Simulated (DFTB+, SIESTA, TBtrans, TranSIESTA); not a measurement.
## benzenediselenolate between two Al chains (relaxed at zero bias, lead layers held): electron transport

Which level of theory is enough for the transmission of benzenediselenolate between two Al chains (relaxed at zero bias, lead layers held)? The current runs along the third cell vector; the first and last atoms are layers of the leads.

Calculated with SIESTA 5.4.2, TranSIESTA 5.4.2, TBtrans 5.4.2, DFTB+ 25.1 and DFTB+ 25.1, with a numpy script; PBE, numerical atomic orbitals (DZP), PseudoDojo norm-conserving files converted to PSML; other levels are named step by step, in the first sound run; inputs show where later runs differ.

## 1. Starting point

The cell holds 24 atoms: 12 Al, 2 Se, 6 C and 4 H. Its edges and angles: a = 10.803 Å, b = 10.398 Å, c = 35.668 Å, α = 90.0°, β = 90.0°, γ = 90.0°. Regions: left electrode layer, 4 atoms (4 Al); scattering region, 16 atoms (4 Al, 2 Se, 6 C and 4 H); right electrode layer, 4 atoms (4 Al). Vacuum lies along a and b. The structure's axis is c.

## 2. Relaxing the channel

Contact distances set the coupling to the leads, so they are relaxed before any transport step; the lead layers are held so that they stay copies of the electrode cell.

RELAX.fdf

```
SystemLabel RELAX
NumberOfAtoms 24
NumberOfSpecies 4
%block ChemicalSpeciesLabel
  1 13 Al
  2 34 Se
  3 6 C
  4 1 H
%endblock ChemicalSpeciesLabel
LatticeConstant 1.0 Ang
%block LatticeVectors
  10.803008 0.000000 0.000000
  0.000000 10.398090 0.000000
  0.000000 0.000000 35.668395
%endblock LatticeVectors
AtomicCoordinatesFormat Ang
%block AtomicCoordinatesAndAtomicSpecies
  5.401504 5.199045 1.200000 1
  5.401504 5.199045 3.600000 1
  5.401504 5.199045 6.000000 1
  5.401504 5.199045 8.400000 1
  5.401504 5.199045 10.800000 1
  5.401504 5.199045 13.200000 1
  5.401505 3.251436 14.515035 2
  5.401504 3.250000 16.434051 3
  3.250001 3.250684 16.597812 4
  7.553008 3.250684 16.597812 4
  4.189818 3.250085 17.134857 3
  6.613191 3.250085 17.134857 3
  4.189818 3.250085 18.533538 3
  6.613191 3.250085 18.533538 3
  3.250001 3.250684 19.070583 4
  7.553008 3.250684 19.070583 4
  5.401504 3.250000 19.234344 3
  5.401504 3.251436 21.153360 2
  5.401504 5.199045 22.468395 1
  5.401504 5.199045 24.868395 1
  5.401504 5.199045 27.268395 1
  5.401504 5.199045 29.668395 1
  5.401504 5.199045 32.068395 1
  5.401504 5.199045 34.468395 1
%endblock AtomicCoordinatesAndAtomicSpecies
XC.Functional GGA
XC.Authors PBE
PAO.BasisSize DZP
PAO.EnergyShift 0.01 Ry
PAO.SplitNorm 0.15
Mesh.Cutoff 250 Ry
ElectronicTemperature 800 K
Spin non-polarized
MaxSCFIterations 100
SCF.MustConverge false
SCF.DM.Tolerance 0.0002
SCF.H.Tolerance 0.002 eV
SCF.Mixer.Method Pulay
SCF.Mixer.Weight 0.1
SCF.Mixer.History 10
WriteMullikenPop 1
%block kgrid.MonkhorstPack
  1 0 0 0.0
  0 1 0 0.0
  0 0 3 0.0
%endblock kgrid.MonkhorstPack
MD.TypeOfRun Broyden
MD.Steps 40
MD.MaxForceTol 0.05 eV/Ang
MD.MaxDispl 0.15 Ang
Geometry.Must.Converge false
WriteForces true
WriteMDXmol true
%block Geometry.Constraints
  atom [1 -- 4]
  atom [21 -- 24]
%endblock Geometry.Constraints
```

Run with:

```
$ OMP_NUM_THREADS=1 mpirun -n 2 siesta RELAX.fdf > relax.out
```

What it wrote:

```text
[set-up: chosen lines alone; mixer, timer, moment and ruler lines and repeats of a warning are left out throughout]
                           *  WELCOME TO SIESTA  *
reinit: Reading from file RELAX.fdf
reinit: System Label: RELAX
Semicore shell(s) with 10 electrons included in the valence for Se
%block PAO.Basis                 # Define Basis set
# WARNING: This information might be incomplete!
Al                    2                    # Species label, number of l-shells
 n=3   0   2                         # n, l, Nzeta
   6.130      4.449
   1.000      1.000
 n=3   1   2 P   1                   # n, l, Nzeta, Polarization, NzetaPol
   7.969      5.883
   1.000      1.000
Se                    4                    # Species label, number of l-shells
 n=4   0   2                         # n, l, Nzeta
   4.566      3.195
   1.000      1.000
 n=4   1   2                         # n, l, Nzeta
   5.831      4.139
   1.000      1.000
 n=3   2   1                         # n, l, Nzeta
   2.360
   1.000
 n=4   2   1                         # n, l, Nzeta
   5.831
   1.000
C                     2                    # Species label, number of l-shells
 n=2   0   2                         # n, l, Nzeta
   4.484      3.048
   1.000      1.000
 n=2   1   2 P   1                   # n, l, Nzeta, Polarization, NzetaPol
   5.436      3.692
   1.000      1.000
H                     1                    # Species label, number of l-shells
 n=1   0   2 P   1                   # n, l, Nzeta, Polarization, NzetaPol
   5.233      3.529
   1.000      1.000
%endblock PAO.Basis
siesta: System type = chain
initatomlists: Number of atoms, orbitals, and projectors:     24   290   320
redata: Spin configuration                          = none
redata: Mesh Cutoff                                 =   250.0000 Ry
redata: Max. number of SCF Iter                     =      100
Total number of electrons:    96.000000
siesta: k-grid: Number of k-points = 2
  [ 1 -- 4 ]
  [ 21 -- 24 ]
                        Begin Broyden opt. move =      0
Attempting to read DM from file... Failed...
InitMesh: MESH = 108 x 100 x 360 = 3888000
InitMesh: Mesh cutoff (required, used) =   250.000   255.620 Ry
[...]
iscf     Eharris(eV)        E_KS(eV)     FreeEng(eV)     dDmax    Ef(eV) dHmax(eV)
   scf:    1    -8358.439230    -8363.011791    -8363.293118  1.917118 -3.879347  5.573984
   scf:    2    -8323.424105    -8355.093101    -8355.415128  0.161707 -3.829581 11.537319
   scf:    3    -8370.254990    -8364.110508    -8364.427922  0.052738 -3.857290  8.327163
   scf:    4    -8364.168348    -8364.694072    -8365.017844  0.049024 -3.861358  6.598651
   scf:    5    -8369.391770    -8368.571631    -8368.901623  0.066853 -3.871122  0.986025
   scf:    6    -8368.652049    -8368.636279    -8368.966263  0.008566 -3.862304  0.386498
   scf:    7    -8368.687069    -8368.672795    -8369.007976  0.013036 -3.826995  0.288171
   scf:    8    -8368.682504    -8368.681098    -8369.014847  0.004148 -3.825099  0.111508
   scf:    9    -8368.683426    -8368.683025    -8369.016844  0.002067 -3.822535  0.105368
   scf:   10    -8368.679149    -8368.682530    -8369.016451  0.002200 -3.824512  0.093882
   scf:   11    -8368.682967    -8368.682836    -8369.016614  0.000579 -3.825204  0.085456
   scf:   12    -8368.684611    -8368.684036    -8369.017622  0.001099 -3.825657  0.022656
[... 187 or more further cycles, with the geometry moves between them ...]
   scf:    1    -8370.294206    -8370.238363    -8370.502573  0.010767 -3.853541  0.325282
   scf:    2    -8340.618085    -8360.462348    -8360.723599  0.107023 -3.808972 10.578372
   scf:    3    -8370.547079    -8370.247571    -8370.513205  0.103959 -3.852165  0.062334
   scf:    4    -8370.240807    -8370.245303    -8370.511832  0.001481 -3.852704  0.149755
   scf:    5    -8370.249360    -8370.248100    -8370.513775  0.001444 -3.854249  0.017885
   scf:    6    -8370.248013    -8370.248078    -8370.513781  0.000315 -3.854273  0.014895
   scf:    7    -8370.248113    -8370.248106    -8370.513803  0.000224 -3.854301  0.005442
   scf:    8    -8370.248380    -8370.248258    -8370.513797  0.000264 -3.854664  0.013125
   scf:    9    -8370.248137    -8370.248201    -8370.513812  0.000127 -3.854625  0.004452
   scf:   10    -8370.247836    -8370.248034    -8370.513796  0.000242 -3.854501  0.013676
   scf:   11    -8370.248250    -8370.248148    -8370.513814  0.000137 -3.854581  0.003240
   scf:   12    -8370.248184    -8370.248166    -8370.513815  0.000032 -3.854599  0.000847
SCF Convergence by DM+H criterion
max |DM_out - DM_in|         :     0.0000321175
max |H_out - H_in|      (eV) :     0.0008474377
SCF cycle converged after 12 iterations
[...]
siesta: E_KS(eV) =            -8370.2482
[...]
Max    0.049793    constrained
[...]
outcoor: Relaxed atomic coordinates (Ang):
[...]
siesta: Final energy (eV):
siesta:  Band Struct. =   -1722.707201
siesta:       Kinetic =    5239.726737
siesta:       Hartree =   10711.363796
siesta:         Edftu =       0.000000
siesta:       Eso     =       0.000000
siesta:    Ext. field =       0.000000
siesta:         Exch. =   -1884.192652
siesta:         Corr. =    -137.434983
siesta:     Bulk bias =       0.000000
siesta:   Exch.-corr. =   -2021.627635
siesta:  Ion-electron =  -26726.047255
siesta:       Ion-ion =    4426.336192
siesta:       Ekinion =       0.000000
siesta: D3 dispersion =       0.000000
siesta:         Total =   -8370.248166
siesta:         Fermi =      -3.854599
siesta: Atomic forces (eV/Ang):
siesta:      1   -0.000001   -0.023113    0.001637
siesta:      2    0.000003    0.073899    0.020332
siesta:      3   -0.000002   -0.124635   -0.281644
siesta:      4   -0.000005    0.119929    0.890552
siesta:      5    0.000021   -0.023546   -0.023042
siesta:      6   -0.000022   -0.045716   -0.020486
siesta:      7   -0.000272   -0.049629    0.008389
siesta:      8    0.005622    0.008514   -0.009472
siesta:      9    0.007423    0.026781    0.003653
siesta:     10   -0.002023    0.026612    0.000232
siesta:     11   -0.010257    0.006427   -0.007031
siesta:     12   -0.000939    0.006640    0.002531
siesta:     13   -0.006303    0.006465    0.007435
siesta:     14    0.000783    0.006655   -0.003146
siesta:     15    0.006238    0.026754   -0.003142
siesta:     16   -0.002250    0.026606   -0.000280
siesta:     17    0.002206    0.008566    0.009084
siesta:     18   -0.000213   -0.049793   -0.008333
siesta:     19   -0.000015   -0.045564    0.020535
siesta:     20    0.000012   -0.023599    0.023013
siesta:     21   -0.000002    0.119972   -0.890487
siesta:     22   -0.000002   -0.124642    0.281629
siesta:     23    0.000002    0.073895   -0.020330
siesta:     24   -0.000001   -0.023105   -0.001654
siesta: ----------------------------------------
siesta:    Tot    0.000002    0.004375   -0.000025
[...]
WARNING: BASIS_ENTHALPY and BASIS_HARRIS_ENTHALPY files are deprecated. They will be removed in future releases.
[...]
Mulliken Atomic Populations:
Atom #   charge [q] valence [e]  Species
     1     0.004051    2.995949  Al
     2    -0.006594    3.006594  Al
     3    -0.005437    3.005437  Al
     4     0.003957    2.996043  Al
     5     0.046889    2.953111  Al
     6    -0.212506    3.212506  Al
     7     0.240780   15.759220  Se
     8    -0.063016    4.063016  C
     9    -0.221453    1.221453  H
    10    -0.221496    1.221496  H
    11     0.217384    3.782616  C
    12     0.217437    3.782563  C
    13     0.217393    3.782607  C
    14     0.217427    3.782573  C
    15    -0.221461    1.221461  H
    16    -0.221493    1.221493  H
    17    -0.063012    4.063012  C
    18     0.240801   15.759199  Se
    19    -0.212522    3.212522  Al
    20     0.046886    2.953114  Al
    21     0.003961    2.996039  Al
    22    -0.005438    3.005438  Al
    23    -0.006594    3.006594  Al
    24     0.004054    2.995946  Al
--------------------
 Total     0.000000
[...]
Job completed
Job completed
```

It took 14 min on 2 MPI ranks of Intel Xeon 6975P-C (Granite Rapids), shared host; peak memory 1.1 GiB.

Relaxation path (22 of 30):

```csv
step,energy less that of the first step (eV)
1,0.0000
2,-0.1695
4,-0.4166
5,-0.4812
8,-1.0139
9,-1.2731
10,-1.3088
12,-1.3765
13,-1.4094
14,-1.4162
16,-1.4288
18,-1.4371
20,-1.4465
21,-1.4511
22,-1.4621
24,-1.4767
25,-1.4910
26,-1.4956
29,-1.5374
30,-1.5407
32,-1.5481
33,-1.5559
```

The atoms that moved most (Å):

```csv
atom,dx,dy,dz,length
Al5,0.000,-1.017,0.010,1.017
Al20,0.000,-1.017,-0.010,1.017
Se7,0.000,-0.147,-0.049,0.155
Se18,0.000,-0.147,0.049,0.155
C17,0.000,0.118,0.019,0.120
C8,0.000,0.118,-0.019,0.120
C12,0.012,0.116,-0.008,0.117
C14,0.012,0.116,0.008,0.117
```

The relaxed structure:

```xyz
24
Lattice="10.8030 0.0000 0.0000 0.0000 10.3981 0.0000 0.0000 0.0000 35.6684" Properties=species:S:1:pos:R:3
Al    5.4015    5.1990    1.2000
Al    5.4015    5.1990    3.6000
Al    5.4015    5.1990    6.0000
Al    5.4015    5.1990    8.4000
Al    5.4015    4.1816   10.8099
Al    5.4015    5.2075   13.2813
Se    5.4015    3.1045   14.4660
C     5.4015    3.3682   16.4152
H     3.2155    3.3345   16.5755
H     7.5875    3.3345   16.5755
C     4.1776    3.3659   17.1274
C     6.6255    3.3659   17.1273
C     4.1775    3.3659   18.5410
C     6.6255    3.3659   18.5411
H     3.2155    3.3345   19.0929
H     7.5875    3.3345   19.0929
C     5.4015    3.3682   19.2532
Se    5.4015    3.1045   21.2024
Al    5.4015    5.2075   22.3872
Al    5.4015    4.1816   24.8585
Al    5.4015    5.1990   27.2684
Al    5.4015    5.1990   29.6684
Al    5.4015    5.1990   32.0684
Al    5.4015    5.1990   34.4684
```

Numbers from this step:

- free energy: -8370.5138 eV
- Fermi energy: -3.855 eV
- orbitals: 290
- largest force component on a free atom: 0.04979 eV/Å
- geometry steps: 34

The path lists 30 of the run's 34 geometries, picked evenly, with step numbers rebuilt afterwards that can be off by one. From the first geometry to the last the energy changes by -1.56 eV.

## 3. The electrode

This step: PBE, numerical atomic orbitals (DZP), PseudoDojo norm-conserving files converted to PSML; periodic bulk run (SIESTA 5.4.2).

System of this step: principal layer of the lead. The cell holds 4 atoms: 4 Al. Its edges and angles: a = 10.803 Å, b = 10.398 Å, c = 9.600 Å, α = 90.0°, β = 90.0°, γ = 90.0°. Vacuum lies along a and b. The structure's axis is c.

First the electrode alone: a periodic run of one principal layer, saved for the self-energies. Its Fermi level is the reference for all that follows.

ELEC.fdf

```
SystemLabel ELEC
NumberOfAtoms 4
NumberOfSpecies 4
%block ChemicalSpeciesLabel
  1 13 Al
  2 34 Se
  3 6 C
  4 1 H
%endblock ChemicalSpeciesLabel
LatticeConstant 1.0 Ang
%block LatticeVectors
  10.803008 0.000000 0.000000
  0.000000 10.398090 0.000000
  0.000000 0.000000 9.600000
%endblock LatticeVectors
AtomicCoordinatesFormat Ang
%block AtomicCoordinatesAndAtomicSpecies
  5.401504 5.199045 1.200000 1
  5.401504 5.199045 3.600000 1
  5.401504 5.199045 6.000000 1
  5.401504 5.199045 8.400000 1
%endblock AtomicCoordinatesAndAtomicSpecies
XC.Functional GGA
XC.Authors PBE
PAO.BasisSize DZP
PAO.EnergyShift 0.01 Ry
PAO.SplitNorm 0.15
Mesh.Cutoff 250 Ry
ElectronicTemperature 300 K
Spin non-polarized
MaxSCFIterations 200
SCF.MustConverge true
SCF.DM.Tolerance 0.0001
SCF.H.Tolerance 0.001 eV
SCF.Mixer.Method Pulay
SCF.Mixer.Weight 0.1
SCF.Mixer.History 10
WriteMullikenPop 1
%block kgrid.MonkhorstPack
  1 0 0 0.0
  0 1 0 0.0
  0 0 32 0.0
%endblock kgrid.MonkhorstPack
Diag.ParallelOverK true
TS.HS.Save true
TS.DE.Save true
```

Run with:

```
$ OMP_NUM_THREADS=1 mpirun -n 2 siesta ELEC.fdf > dzp.lead.out
```

What it wrote:

```text
[set-up: chosen lines alone; mixer, timer, moment and ruler lines and repeats of a warning are left out throughout]
                           *  WELCOME TO SIESTA  *
reinit: Reading from file ELEC.fdf
reinit: System Label: ELEC
Semicore shell(s) with 10 electrons included in the valence for Se
%block PAO.Basis                 # Define Basis set
# WARNING: This information might be incomplete!
Al                    2                    # Species label, number of l-shells
 n=3   0   2                         # n, l, Nzeta
   6.130      4.449
   1.000      1.000
 n=3   1   2 P   1                   # n, l, Nzeta, Polarization, NzetaPol
   7.969      5.883
   1.000      1.000
Se                    4                    # Species label, number of l-shells
 n=4   0   2                         # n, l, Nzeta
   4.566      3.195
   1.000      1.000
 n=4   1   2                         # n, l, Nzeta
   5.831      4.139
   1.000      1.000
 n=3   2   1                         # n, l, Nzeta
   2.360
   1.000
 n=4   2   1                         # n, l, Nzeta
   5.831
   1.000
C                     2                    # Species label, number of l-shells
 n=2   0   2                         # n, l, Nzeta
   4.484      3.048
   1.000      1.000
 n=2   1   2 P   1                   # n, l, Nzeta, Polarization, NzetaPol
   5.436      3.692
   1.000      1.000
H                     1                    # Species label, number of l-shells
 n=1   0   2 P   1                   # n, l, Nzeta, Polarization, NzetaPol
   5.233      3.529
   1.000      1.000
%endblock PAO.Basis
siesta: System type = chain
initatomlists: Number of atoms, orbitals, and projectors:      4    52    72
redata: Spin configuration                          = none
redata: Mesh Cutoff                                 =   250.0000 Ry
redata: Max. number of SCF Iter                     =      200
Total number of electrons:    12.000000
siesta: k-grid: Number of k-points = 17
Attempting to read DM from file... Failed...
InitMesh: MESH = 108 x 100 x 96 = 1036800
InitMesh: Mesh cutoff (required, used) =   250.000   255.620 Ry
[...]
iscf     Eharris(eV)        E_KS(eV)     FreeEng(eV)     dDmax    Ef(eV) dHmax(eV)
   scf:    1     -243.498029     -243.576299     -243.588078  1.621058 -3.955053  0.455484
   scf:    2     -243.589273     -243.582848     -243.594624  0.003468 -3.940708  0.385602
   scf:    3     -243.617328     -243.601857     -243.613614  0.018631 -3.869789  0.028238
   scf:    4     -243.603071     -243.602510     -243.614267  0.003415 -3.912735  0.012879
   scf:    5     -243.602522     -243.602517     -243.614274  0.000435 -3.906992  0.000843
   scf:    6     -243.602517     -243.602517     -243.614274  0.000077 -3.906401  0.000006
SCF Convergence by DM+H criterion
max |DM_out - DM_in|         :     0.0000774030
max |H_out - H_in|      (eV) :     0.0000064534
SCF cycle converged after 6 iterations
[...]
siesta: E_KS(eV) =             -243.6025
[...]
Max    0.000000    constrained
[...]
siesta: Final energy (eV):
siesta:  Band Struct. =     -82.985591
siesta:       Kinetic =      80.159712
siesta:       Hartree =     178.691671
siesta:         Edftu =       0.000000
siesta:       Eso     =       0.000000
siesta:    Ext. field =       0.000000
siesta:         Exch. =     -94.309415
siesta:         Corr. =     -12.660236
siesta:     Bulk bias =       0.000000
siesta:   Exch.-corr. =    -106.969650
siesta:  Ion-electron =    -417.570235
siesta:       Ion-ion =      22.085985
siesta:       Ekinion =       0.000000
siesta: D3 dispersion =       0.000000
siesta:         Total =    -243.602517
siesta:         Fermi =      -3.906401
[...]
WARNING: BASIS_ENTHALPY and BASIS_HARRIS_ENTHALPY files are deprecated. They will be removed in future releases.
[...]
Mulliken Atomic Populations:
Atom #   charge [q] valence [e]  Species
     1     0.000000    3.000000  Al
     2     0.000000    3.000000  Al
     3    -0.000000    3.000000  Al
     4    -0.000000    3.000000  Al
--------------------
 Total    -0.000000
[...]
Job completed
Job completed
```

Run time: 8.6 s. Hardware: 2 MPI ranks; peak memory 0.56 GiB.

This step gave:

* free energy: -243.6143 eV
* Fermi energy: -3.906 eV
* orbitals: 52
* largest coupling past the next principal layer: 0 eV

SIESTA lists orbital radii in bohr. The longest on the lead's atoms, 7.97 bohr, is 4.22 Å, so two such orbitals overlap up to 8.43 Å; the nearest atoms of layers two apart are 12.00 Å apart. The projectors of the pseudopotentials let the Hamiltonian reach a little farther than the overlap.

A principal layer may touch only the next one. The stored Hamiltonian has no element past the next layer.

(Continued in part 2 of 6.)

[Logs are printed without paths, hosts, clocks, repeated set-up lines and the standing remarks that a program may print on its own settings, such as how far it seeks lower states.]

[Hosts, paths, dates, database ids (printed as entryN), source tags and the programs' standing remarks are cut or masked in the printed files.]

[The hand estimate by Mott's formula is printed only where it lies within 25 % of the full integral.]
